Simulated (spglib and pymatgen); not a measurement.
Nd3SiAgS7: one structure

Space group P6₃ (No. 173); a = b = 10.322 Å, c = 5.758 Å, α = β = 90.00°, γ = 120.00°

| atom | site | symmetry | x | y | z |
|---|---|---|---|---|---|
| Nd | 6c | 1 | 0.1226 | 0.3597 | 0.2503 |
| Si | 2b | 3.. | 0.6667 | 0.3333 | 0.1607 |
| Ag | 2a | 3.. | 0.0000 | 0.0000 | 0.2926 |
| S | 2b | 3.. | 0.3333 | 0.6667 | 0.0254 |
| S | 6c | 1 | 0.5248 | 0.1162 | 0.0167 |
| S | 6c | 1 | 0.2672 | 0.1771 | 0.2656 |

Task: Which lines does a powder of this crystal give with Cu Kα1 radiation (λ = 1.54056 Å)?

Result: Simulated powder pattern, Cu Kα1, λ = 1.54056 Å (kinematic, ideal powder, no thermal factors, no anomalous dispersion; the 30 strongest lines at most, above 1 %, up to 2θ = 90°):

| 2θ (°) | d (Å) | I/Imax (%) | hkl |
|---|---|---|---|
| 9.89 | 8.939 | 69 | (1 0 -1 0) |
| 18.31 | 4.841 | 31 | (1 0 -1 1) |
| 23.12 | 3.843 | 49 | (1 1 -2 1) |
| 25.20 | 3.531 | 100 | (2 0 -2 1) |
| 26.36 | 3.379 | 67 | (1 2 -3 0)+(2 1 -3 0) |
| 30.66 | 2.914 | 11 | (1 2 -3 1)+(2 1 -3 1) |
| 31.03 | 2.879 | 38 | (0002) |
| 32.65 | 2.741 | 39 | (1 0 -1 2) |
| 33.84 | 2.646 | 23 | (3 0 -3 1) |
| 34.74 | 2.580 | 53 | (2 2 -4 0) |
| 36.20 | 2.479 | 77 | (1 3 -4 0)+(3 1 -4 0) |
| 37.11 | 2.420 | 13 | (2 0 -2 2) |
| 39.54 | 2.277 | 54 | (3 1 -4 1)+(1 3 -4 1) |
| 41.16 | 2.191 | 78 | (1 2 -3 2)+(2 1 -3 2) |
| 46.52 | 1.951 | 10 | (4 1 -5 0)+(1 4 -5 0) |
| 47.00 | 1.932 | 16 | (2 3 -5 1)+(3 2 -5 1) |
| 47.26 | 1.922 | 30 | (2 2 -4 2) |
| 48.41 | 1.879 | 40 | (1 3 -4 2)+(3 1 -4 2) |
| 49.28 | 1.847 | 27 | (1 4 -5 1)+(4 1 -5 1) |
| 51.79 | 1.764 | 15 | (2 0 -2 3) |
| 55.72 | 1.648 | 14 | (3 3 -6 1) |
| 57.34 | 1.605 | 16 | (5 1 -6 0)+(1 5 -6 0) |
| 61.00 | 1.518 | 16 | (3 1 -4 3)+(1 3 -4 3) |
| 63.83 | 1.457 | 11 | (4 2 -6 2)+(2 4 -6 2) |
| 65.12 | 1.431 | 14 | (2 5 -7 0)+(5 2 -7 0) |
| 65.50 | 1.424 | 11 | (4 3 -7 1)+(3 4 -7 1) |
| 66.64 | 1.402 | 26 | (5 1 -6 2)+(1 5 -6 2) |
| 71.00 | 1.326 | 12 | (1 6 -7 1)+(6 1 -7 1) |
| 73.88 | 1.282 | 14 | (2 5 -7 2)+(5 2 -7 2) |
| 76.45 | 1.245 | 17 | (1 3 -4 4)+(3 1 -4 4) |

The structure is the DFT-relaxed one (GGA, GGA+U or r2SCAN) of Materials Project entry mp-864666. (spglib and pymatgen; tolerance 0.01 Å.)
